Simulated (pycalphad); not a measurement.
CALPHAD calculation (pycalphad, COST 507 light-alloy database (1999)), 1 atm. The data set is of 1999 and partly superseded. Phase fractions are per mole of atoms.

Task: Give the equilibrium state of Ta-0.2558Ti (wt.%) at 3002 °C.

Result: 
```
T = 3275.00 K, P = 101325 Pa, N = 1 mol of atoms
G = -271616 J/mol, H = 129972 J/mol, S = 122.62 J/(mol K)  (SER reference)
chemical potentials (J/mol): Ta -270368, Ti -400389
phase             fraction      x(Ta)      x(Ti)
LIQUID              0.9810     0.9903     0.0097
BCC_A2              0.0190     0.9963     0.0037
```

BCC_A2 is bcc.
